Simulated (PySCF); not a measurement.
Gas-phase reaction: Mg + 5 C4H10 (isobutane) = MgH2 + 4 CH3C(CH3)2CH3

Computed with PySCF and rigid-rotor harmonic-oscillator thermochemistry at 1 bar. † marks an energy on the PBE0/def2-TZVP geometry and frequencies. All species are closed-shell singlets. MgH2: computed as isolated molecules; such fragments, hydroxides, amides, oligomers or adducts are transient or little studied in the gas. The harmonic model lacks anharmonicity and excited electronic states, which grow with temperature; levels with a mode under 35 cm⁻¹ are left out. Internal rotation in C4H10 (isobutane), CH3C(CH3)2CH3 is treated as a harmonic vibration of one conformer, which makes the entropy rough.

```tsv
level	ΔE electronic, kJ	ΔH°(298 K), kJ	ΔS°(298 K), J/K	ΔG°(800 K), kJ
BLYP/def2-TZVP†	105	75	-197	224
M06-2X/def2-TZVP†	67	37	-197	187
PBE/def2-TZVP†	78	48	-197	198
PBE0/def2-SVP†	66	35	-197	185
ωB97M-V/def2-TZVP†	48	18	-197	168
```
ΔH° is lowest at ωB97M-V/def2-TZVP† and highest at BLYP/def2-TZVP†. No reference value is set beside these.
